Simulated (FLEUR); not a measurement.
# DyCuGe: cost and accuracy of the k mesh, part 2 of 3

Wanted: the cheapest choice of the k mesh that holds the magnetic results of DyCuGe.

FLEUR MaX-R8.1; PBE with U = 6 eV on Dy f; all-electron FLAPW, Dirac cores, scalar-relativistic bands.

So far, largest spin moment in the muffin-tin sphere (μB): step 2 (rung 1 (mesh 2×2×1), start ferro ++) 5.13; step 3 (rung 1 (mesh 2×2×1), start antiferro +-) 5.08; step 4 (rung 2 (mesh 4×4×2), start ferro ++) 5.08; step 5 (rung 2 (mesh 4×4×2), start antiferro +-) 5.07; step 6 (rung 3 (mesh 6×6×6), start ferro ++) 5.07.

### 7. Rung 3 (mesh 6×6×6), start antiferro +-

inp.xml

```
<?xml version="1.0" encoding="UTF-8" standalone="no"?>
<fleurInput fleurInputVersion="0.39">
   <comment>
      DyCuGe
   </comment>
   <calculationSetup>
      <cutoffs Kmax="3.6" Gmax="10.8" GmaxXC="10.8" numbands="0"/>
      <scfLoop itmax="130" minDistance="0.0001" maxIterBroyd="15" imix="Anderson" alpha="0.05" precondParam="0.0" spinf="2.0" sdNocoIR="T"/>
      <coreElectrons ctail="T" frcor="F" kcrel="0" coretail_lmax="0"/>
      <xcFunctional name="pbe" relativisticCorrections="F"/>
      <magnetism jspins="2"/>
      <soc l_soc="F" theta="0.0" phi="0.0" spav="F"/>
      <expertModes spex="0" secvar="F"/>
      <geometryOptimization l_f="F" forcealpha="1.0" forcemix="BFGS" epsdisp="0.00001" epsforce="0.00001"/>
      <ldaU l_linMix="F" mixParam="0.05" spinf="1.0"/>
   </calculationSetup>
   <cell>
      <bzIntegration valenceElectrons="90.0" mode="hist" fermiSmearingEnergy="0.00183747">
         <kPointListSelection listName="default-1"/>
         <xi:include xmlns:xi="http://www.w3.org/2001/XInclude" href="kpts.xml"> </xi:include>
      </bzIntegration>
      <xi:include xmlns:xi="http://www.w3.org/2001/XInclude" href="sym.xml"> </xi:include>
      <bulkLattice scale="1.0">
         <bravaisMatrix>
            <row-1>    7.9974847314013351    -0.0000000000377945     0.0000000000000000</row-1>
            <row-2>   -3.9987423656817702     6.9260249437722736     0.0000000000000000</row-2>
            <row-3>    0.0000000000000000     0.0000000000000000    13.6121547025995202</row-3>
         </bravaisMatrix>
      </bulkLattice>
   </cell>
   <atomSpecies>
      <species name="Dysprosium5.001" element="Dy" atomicNumber="66">
         <mtSphere radius="2.8" gridPoints="925" logIncrement="0.014"/>
         <atomicCutoffs lmax="10" lnonsphr="8"/>
         <electronConfig flipSpins="F">
            <coreConfig>(1s1/2) (2s1/2) (2p1/2) (2p3/2) (3s1/2) (3p1/2) (3p3/2) (4s1/2) (3d3/2) (3d5/2) (4p1/2) (4p3/2) (4d3/2) (4d5/2)</coreConfig>
            <valenceConfig>(5s1/2) (5p1/2) (5p3/2) (6s1/2) (4f5/2) (4f7/2)</valenceConfig>
            <stateOccupation state="(4f5/2)" spinUp="3.0" spinDown="1.2857142857143"/>
            <stateOccupation state="(4f7/2)" spinUp="4.0" spinDown="1.7142857142857"/>
         </electronConfig>
         <energyParameters s="6" p="6" d="5" f="4"/>
         <ldaU l="3" U="6.0" J="0.0" l_amf="F"/>
         <lo type="SCLO" l="0" n="5" eDeriv="0"/>
         <lo type="SCLO" l="1" n="5" eDeriv="0"/>
      </species>
      <species name="Dysprosium-5.001" element="Dy" atomicNumber="66">
         <mtSphere radius="2.8" gridPoints="925" logIncrement="0.014"/>
         <atomicCutoffs lmax="10" lnonsphr="8"/>
         <electronConfig flipSpins="F">
            <coreConfig>(1s1/2) (2s1/2) (2p1/2) (2p3/2) (3s1/2) (3p1/2) (3p3/2) (4s1/2) (3d3/2) (3d5/2) (4p1/2) (4p3/2) (4d3/2) (4d5/2)</coreConfig>
            <valenceConfig>(5s1/2) (5p1/2) (5p3/2) (6s1/2) (4f5/2) (4f7/2)</valenceConfig>
            <stateOccupation state="(4f5/2)" spinUp="1.2857142857143" spinDown="3.0"/>
            <stateOccupation state="(4f7/2)" spinUp="1.7142857142857" spinDown="4.0"/>
         </electronConfig>
         <energyParameters s="6" p="6" d="5" f="4"/>
         <ldaU l="3" U="6.0" J="0.0" l_amf="F"/>
         <lo type="SCLO" l="0" n="5" eDeriv="0"/>
         <lo type="SCLO" l="1" n="5" eDeriv="0"/>
      </species>
      <species name="Copper (Cu)" element="Cu" atomicNumber="29">
         <mtSphere radius="2.29" gridPoints="757" logIncrement="0.016"/>
         <atomicCutoffs lmax="8" lnonsphr="6"/>
         <electronConfig flipSpins="F">
            <coreConfig>(1s1/2) (2s1/2) (2p1/2) (2p3/2) (3s1/2) (3p1/2) (3p3/2)</coreConfig>
            <valenceConfig>(4s1/2) (3d3/2) (3d5/2)</valenceConfig>
            <stateOccupation state="(4s1/2)" spinUp="0.500000" spinDown="0.500000"/>
         </electronConfig>
         <energyParameters s="4" p="4" d="3" f="4"/>
      </species>
      <species name="Germanium (Ge)" element="Ge" atomicNumber="32">
         <mtSphere radius="2.29" gridPoints="757" logIncrement="0.016"/>
         <atomicCutoffs lmax="8" lnonsphr="6"/>
         <electronConfig flipSpins="F">
            <coreConfig>(1s1/2) (2s1/2) (2p1/2) (2p3/2) (3s1/2) (3p1/2) (3p3/2)</coreConfig>
            <valenceConfig>(4s1/2) (3d3/2) (3d5/2) (4p1/2) (4p3/2)</valenceConfig>
            <stateOccupation state="(4p1/2)" spinUp="0.333333" spinDown="0.333333"/>
            <stateOccupation state="(4p3/2)" spinUp="0.666667" spinDown="0.666667"/>
         </electronConfig>
         <energyParameters s="4" p="4" d="3" f="4"/>
      </species>
   </atomSpecies>
   <atomGroups>
      <atomGroup species="Dysprosium5.001">
         <relPos label="                   1">.0000000000 .0000000000 .2606871800</relPos>
         <force calculate="T" relaxXYZ="TTT"/>
      </atomGroup>
      <atomGroup species="Dysprosium-5.001">
         <relPos label="                   2">.0000000000 .0000000000 -.2393128200</relPos>
         <force calculate="T" relaxXYZ="TTT"/>
      </atomGroup>
      <atomGroup species="Copper (Cu)">
         <relPos label="                   3">1.000/3.000 -1.000/3.000 .0468191200</relPos>
         <force calculate="T" relaxXYZ="TTT"/>
      </atomGroup>
      <atomGroup species="Copper (Cu)">
         <relPos label="                   4">-1.000/3.000 1.000/3.000 -.4531808800</relPos>
         <force calculate="T" relaxXYZ="TTT"/>
      </atomGroup>
      <atomGroup species="Germanium (Ge)">
         <relPos label="                   5">-1.000/3.000 1.000/3.000 -.0151063000</relPos>
         <force calculate="T" relaxXYZ="TTT"/>
      </atomGroup>
      <atomGroup species="Germanium (Ge)">
         <relPos label="                   6">1.000/3.000 -1.000/3.000 .4848937000</relPos>
         <force calculate="T" relaxXYZ="TTT"/>
      </atomGroup>
   </atomGroups>
   <output dos="F" band="F" slice="F">
      <bandDOS minEnergy="-.5*Htr" maxEnergy="0.5*Htr" sigma="0.015" storeEVData="T"/>
      <plotting iplot="0" polar="F">
         <plot TwoD="T" vec1="  1.0  0.0  0.0" vec2="  0.0  1.0  0.0" vec3="  0.0  0.0  1.0" zero="  0.0  0.0  0.0" file="plot"/>
      </plotting>
      <moessbauerParams electricFieldGradient="F" isomerShift="F" coreHyperfine="F" valenceHyperfine="F"/>
   </output>
</fleurInput>
```

crystal.txt

```
DyCuGe
&input film=F cartesian=F /
4.23208666446  -0.00000000002  0.00000000000
-2.11604333222  3.66509456244  0.00000000000
0.00000000000  0.00000000000  7.20324206000
1.8897261246
1.0 1.0 1.0

6
66 0.00000000000  0.00000000000  0.26068718000 : 5.001
66 0.00000000000  0.00000000000  0.76068718000 : -5.001
29 0.33333333333  0.66666666667  0.04681912000
29 0.66666666667  0.33333333333  0.54681912000
32 0.66666666667  0.33333333333  0.98489370000
32 0.33333333333  0.66666666667  0.48489370000

&kpt div1=6 div2=6 div3=6 gamma=T /
```

On the command line:

```bash
OMP_NUM_THREADS=1 inpgen -f crystal.txt > inpgen.log  # inp.xml is then edited as shown
OMP_NUM_THREADS=1 mpirun -n 8 fleur_MPI > fleur.log
```

It took 4 min on 8 MPI ranks of Arm Neoverse V2, shared host; peak memory 0.96 GiB; 32 min of CPU time.

Read from the output:

```
free energy                                                       : -866549.8311 eV
program's band gap on this mesh (in a metal only a level spacing) : 7.40e-6 eV
magnetization                                                     : 0 μB
final state                                                       : antiferromagnetic
largest moment                                                    : 5.072 μB
```

This start lies +4.8 meV a seeded atom from the first, a change of -2.8 meV since rung 2; its largest moment is 5.07 μB.

### 8. Rung 4 (mesh 8×8×4), start ferro ++

The k list default-1 (kpts.xml, not shown) is a Γ-centred 8×8×4 mesh.

inp.xml: that of step 7 with these lines changed.

```diff
@@ -45,16 +45,2 @@
       </species>
-      <species name="Dysprosium-5.001" element="Dy" atomicNumber="66">
-         <mtSphere radius="2.8" gridPoints="925" logIncrement="0.014"/>
-         <atomicCutoffs lmax="10" lnonsphr="8"/>
-         <electronConfig flipSpins="F">
-            <coreConfig>(1s1/2) (2s1/2) (2p1/2) (2p3/2) (3s1/2) (3p1/2) (3p3/2) (4s1/2) (3d3/2) (3d5/2) (4p1/2) (4p3/2) (4d3/2) (4d5/2)</coreConfig>
-            <valenceConfig>(5s1/2) (5p1/2) (5p3/2) (6s1/2) (4f5/2) (4f7/2)</valenceConfig>
-            <stateOccupation state="(4f5/2)" spinUp="1.2857142857143" spinDown="3.0"/>
-            <stateOccupation state="(4f7/2)" spinUp="1.7142857142857" spinDown="4.0"/>
-         </electronConfig>
-         <energyParameters s="6" p="6" d="5" f="4"/>
-         <ldaU l="3" U="6.0" J="0.0" l_amf="F"/>
-         <lo type="SCLO" l="0" n="5" eDeriv="0"/>
-         <lo type="SCLO" l="1" n="5" eDeriv="0"/>
-      </species>
       <species name="Copper (Cu)" element="Cu" atomicNumber="29">
@@ -84,5 +70,2 @@
          <relPos label="                   1">.0000000000 .0000000000 .2606871800</relPos>
-         <force calculate="T" relaxXYZ="TTT"/>
-      </atomGroup>
-      <atomGroup species="Dysprosium-5.001">
          <relPos label="                   2">.0000000000 .0000000000 -.2393128200</relPos>
@@ -92,5 +75,2 @@
          <relPos label="                   3">1.000/3.000 -1.000/3.000 .0468191200</relPos>
-         <force calculate="T" relaxXYZ="TTT"/>
-      </atomGroup>
-      <atomGroup species="Copper (Cu)">
          <relPos label="                   4">-1.000/3.000 1.000/3.000 -.4531808800</relPos>
@@ -100,5 +80,2 @@
          <relPos label="                   5">-1.000/3.000 1.000/3.000 -.0151063000</relPos>
-         <force calculate="T" relaxXYZ="TTT"/>
-      </atomGroup>
-      <atomGroup species="Germanium (Ge)">
          <relPos label="                   6">1.000/3.000 -1.000/3.000 .4848937000</relPos>
```

crystal.txt: that of step 7 with these lines changed.

```diff
@@ -10,3 +10,3 @@
 66 0.00000000000  0.00000000000  0.26068718000 : 5.001
-66 0.00000000000  0.00000000000  0.76068718000 : -5.001
+66 0.00000000000  0.00000000000  0.76068718000 : 5.001
 29 0.33333333333  0.66666666667  0.04681912000
@@ -16,2 +16,2 @@
 
-&kpt div1=6 div2=6 div3=6 gamma=T /
+&kpt div1=8 div2=8 div3=4 gamma=T /
```

Elapsed: 2.6 min, on 8 MPI ranks; peak memory 0.71 GiB.

Numbers from this step:

```
free energy                                                       : -866549.8310 eV
program's band gap on this mesh (in a metal only a level spacing) : 0.02592 eV
magnetization                                                     : 10.13 μB
final state                                                       : ferromagnetic
largest moment                                                    : 5.071 μB
```

The largest moment is that of rung 3, at 0.93 times its CPU time.

### 9. Rung 4 (mesh 8×8×4), start antiferro +-

inp.xml: that of step 8 with these lines changed.

```diff
@@ -45,2 +45,16 @@
       </species>
+      <species name="Dysprosium-5.001" element="Dy" atomicNumber="66">
+         <mtSphere radius="2.8" gridPoints="925" logIncrement="0.014"/>
+         <atomicCutoffs lmax="10" lnonsphr="8"/>
+         <electronConfig flipSpins="F">
+            <coreConfig>(1s1/2) (2s1/2) (2p1/2) (2p3/2) (3s1/2) (3p1/2) (3p3/2) (4s1/2) (3d3/2) (3d5/2) (4p1/2) (4p3/2) (4d3/2) (4d5/2)</coreConfig>
+            <valenceConfig>(5s1/2) (5p1/2) (5p3/2) (6s1/2) (4f5/2) (4f7/2)</valenceConfig>
+            <stateOccupation state="(4f5/2)" spinUp="1.2857142857143" spinDown="3.0"/>
+            <stateOccupation state="(4f7/2)" spinUp="1.7142857142857" spinDown="4.0"/>
+         </electronConfig>
+         <energyParameters s="6" p="6" d="5" f="4"/>
+         <ldaU l="3" U="6.0" J="0.0" l_amf="F"/>
+         <lo type="SCLO" l="0" n="5" eDeriv="0"/>
+         <lo type="SCLO" l="1" n="5" eDeriv="0"/>
+      </species>
       <species name="Copper (Cu)" element="Cu" atomicNumber="29">
@@ -70,2 +84,5 @@
          <relPos label="                   1">.0000000000 .0000000000 .2606871800</relPos>
+         <force calculate="T" relaxXYZ="TTT"/>
+      </atomGroup>
+      <atomGroup species="Dysprosium-5.001">
          <relPos label="                   2">.0000000000 .0000000000 -.2393128200</relPos>
@@ -75,2 +92,5 @@
          <relPos label="                   3">1.000/3.000 -1.000/3.000 .0468191200</relPos>
+         <force calculate="T" relaxXYZ="TTT"/>
+      </atomGroup>
+      <atomGroup species="Copper (Cu)">
          <relPos label="                   4">-1.000/3.000 1.000/3.000 -.4531808800</relPos>
@@ -80,2 +100,5 @@
          <relPos label="                   5">-1.000/3.000 1.000/3.000 -.0151063000</relPos>
+         <force calculate="T" relaxXYZ="TTT"/>
+      </atomGroup>
+      <atomGroup species="Germanium (Ge)">
          <relPos label="                   6">1.000/3.000 -1.000/3.000 .4848937000</relPos>
```

crystal.txt: that of step 8 with these lines changed.

```diff
@@ -10,3 +10,3 @@
 66 0.00000000000  0.00000000000  0.26068718000 : 5.001
-66 0.00000000000  0.00000000000  0.76068718000 : 5.001
+66 0.00000000000  0.00000000000  0.76068718000 : -5.001
 29 0.33333333333  0.66666666667  0.04681912000
```

Elapsed: 3.7 min, on 8 MPI ranks; peak memory 0.96 GiB.

Numbers from this step:

```yaml
free_energy: -866549.8235 eV
program_s_band_gap_on_this_mesh_in_a_metal_only_a_level_spacing: 3.15e-6 eV
magnetization: 0 μB
final_state: antiferromagnetic
largest_moment: 5.072 μB
```

This start lies +3.7 meV a seeded atom from the first, a change of -1.0 meV since rung 3; its largest moment is 5.07 μB.

### 10. Rung 5 (mesh 10×10×6), start ferro ++

The k list default-1 (kpts.xml, not shown) is a Γ-centred 10×10×6 mesh.

inp.xml: that of step 9 with these lines changed.

```diff
@@ -45,16 +45,2 @@
       </species>
-      <species name="Dysprosium-5.001" element="Dy" atomicNumber="66">
-         <mtSphere radius="2.8" gridPoints="925" logIncrement="0.014"/>
-         <atomicCutoffs lmax="10" lnonsphr="8"/>
-         <electronConfig flipSpins="F">
-            <coreConfig>(1s1/2) (2s1/2) (2p1/2) (2p3/2) (3s1/2) (3p1/2) (3p3/2) (4s1/2) (3d3/2) (3d5/2) (4p1/2) (4p3/2) (4d3/2) (4d5/2)</coreConfig>
-            <valenceConfig>(5s1/2) (5p1/2) (5p3/2) (6s1/2) (4f5/2) (4f7/2)</valenceConfig>
-            <stateOccupation state="(4f5/2)" spinUp="1.2857142857143" spinDown="3.0"/>
-            <stateOccupation state="(4f7/2)" spinUp="1.7142857142857" spinDown="4.0"/>
-         </electronConfig>
-         <energyParameters s="6" p="6" d="5" f="4"/>
-         <ldaU l="3" U="6.0" J="0.0" l_amf="F"/>
-         <lo type="SCLO" l="0" n="5" eDeriv="0"/>
-         <lo type="SCLO" l="1" n="5" eDeriv="0"/>
-      </species>
       <species name="Copper (Cu)" element="Cu" atomicNumber="29">
@@ -84,5 +70,2 @@
          <relPos label="                   1">.0000000000 .0000000000 .2606871800</relPos>
-         <force calculate="T" relaxXYZ="TTT"/>
-      </atomGroup>
-      <atomGroup species="Dysprosium-5.001">
          <relPos label="                   2">.0000000000 .0000000000 -.2393128200</relPos>
@@ -92,5 +75,2 @@
          <relPos label="                   3">1.000/3.000 -1.000/3.000 .0468191200</relPos>
-         <force calculate="T" relaxXYZ="TTT"/>
-      </atomGroup>
-      <atomGroup species="Copper (Cu)">
          <relPos label="                   4">-1.000/3.000 1.000/3.000 -.4531808800</relPos>
@@ -100,5 +80,2 @@
          <relPos label="                   5">-1.000/3.000 1.000/3.000 -.0151063000</relPos>
-         <force calculate="T" relaxXYZ="TTT"/>
-      </atomGroup>
-      <atomGroup species="Germanium (Ge)">
          <relPos label="                   6">1.000/3.000 -1.000/3.000 .4848937000</relPos>
```

crystal.txt: that of step 9 with these lines changed.

```diff
@@ -10,3 +10,3 @@
 66 0.00000000000  0.00000000000  0.26068718000 : 5.001
-66 0.00000000000  0.00000000000  0.76068718000 : -5.001
+66 0.00000000000  0.00000000000  0.76068718000 : 5.001
 29 0.33333333333  0.66666666667  0.04681912000
@@ -16,2 +16,2 @@
 
-&kpt div1=8 div2=8 div3=4 gamma=T /
+&kpt div1=10 div2=10 div3=6 gamma=T /
```

Wall time 4.6 min (8 MPI ranks); peak memory 0.75 GiB.

This step gave:

| Property | Result |
| --- | --- |
| free energy | -866549.8303 eV |
| program's band gap on this mesh (in a metal only a level spacing) | 0.008662 eV |
| magnetization | 10.13 μB |
| final state | ferromagnetic |
| largest moment | 5.072 μB |

The largest moment is that of rung 4, at 1.7 times its CPU time.

### 11. Rung 5 (mesh 10×10×6), start antiferro +-

inp.xml: that of step 10 with these lines changed.

```diff
@@ -45,2 +45,16 @@
       </species>
+      <species name="Dysprosium-5.001" element="Dy" atomicNumber="66">
+         <mtSphere radius="2.8" gridPoints="925" logIncrement="0.014"/>
+         <atomicCutoffs lmax="10" lnonsphr="8"/>
+         <electronConfig flipSpins="F">
+            <coreConfig>(1s1/2) (2s1/2) (2p1/2) (2p3/2) (3s1/2) (3p1/2) (3p3/2) (4s1/2) (3d3/2) (3d5/2) (4p1/2) (4p3/2) (4d3/2) (4d5/2)</coreConfig>
+            <valenceConfig>(5s1/2) (5p1/2) (5p3/2) (6s1/2) (4f5/2) (4f7/2)</valenceConfig>
+            <stateOccupation state="(4f5/2)" spinUp="1.2857142857143" spinDown="3.0"/>
+            <stateOccupation state="(4f7/2)" spinUp="1.7142857142857" spinDown="4.0"/>
+         </electronConfig>
+         <energyParameters s="6" p="6" d="5" f="4"/>
+         <ldaU l="3" U="6.0" J="0.0" l_amf="F"/>
+         <lo type="SCLO" l="0" n="5" eDeriv="0"/>
+         <lo type="SCLO" l="1" n="5" eDeriv="0"/>
+      </species>
       <species name="Copper (Cu)" element="Cu" atomicNumber="29">
@@ -70,2 +84,5 @@
          <relPos label="                   1">.0000000000 .0000000000 .2606871800</relPos>
+         <force calculate="T" relaxXYZ="TTT"/>
+      </atomGroup>
+      <atomGroup species="Dysprosium-5.001">
          <relPos label="                   2">.0000000000 .0000000000 -.2393128200</relPos>
@@ -75,2 +92,5 @@
          <relPos label="                   3">1.000/3.000 -1.000/3.000 .0468191200</relPos>
+         <force calculate="T" relaxXYZ="TTT"/>
+      </atomGroup>
+      <atomGroup species="Copper (Cu)">
          <relPos label="                   4">-1.000/3.000 1.000/3.000 -.4531808800</relPos>
@@ -80,2 +100,5 @@
          <relPos label="                   5">-1.000/3.000 1.000/3.000 -.0151063000</relPos>
+         <force calculate="T" relaxXYZ="TTT"/>
+      </atomGroup>
+      <atomGroup species="Germanium (Ge)">
          <relPos label="                   6">1.000/3.000 -1.000/3.000 .4848937000</relPos>
```

crystal.txt: that of step 10 with these lines changed.

```diff
@@ -10,3 +10,3 @@
 66 0.00000000000  0.00000000000  0.26068718000 : 5.001
-66 0.00000000000  0.00000000000  0.76068718000 : 5.001
+66 0.00000000000  0.00000000000  0.76068718000 : -5.001
 29 0.33333333333  0.66666666667  0.04681912000
```

Wall time 5.5 min (8 MPI ranks); peak memory 1 GiB.

Numbers from this step:

* free energy: -866549.8227 eV
* program's band gap on this mesh (in a metal only a level spacing): 2.08e-6 eV
* magnetization: 0 μB
* final state: antiferromagnetic
* largest moment: 5.072 μB

This start lies +3.8 meV a seeded atom from the first, a change of +0.1 meV since rung 4; its largest moment is 5.07 μB.

(Continued in part 3 of 3.)

[Logs and program files are shortened in this print: banners, set-up blocks, solver, clock and traceback lines can be left out without a mark of their own.]

[Logs are printed without paths, hosts, clocks, repeated set-up lines and the standing remarks that a program may print on its own settings, such as how far it seeks lower states.]

[Hosts, paths, dates, database ids (printed as entryN), source tags and the programs' standing remarks are cut or masked in the printed files.]

[Where a cell is said to come from a database of computed structures, the database is the Materials Project.]
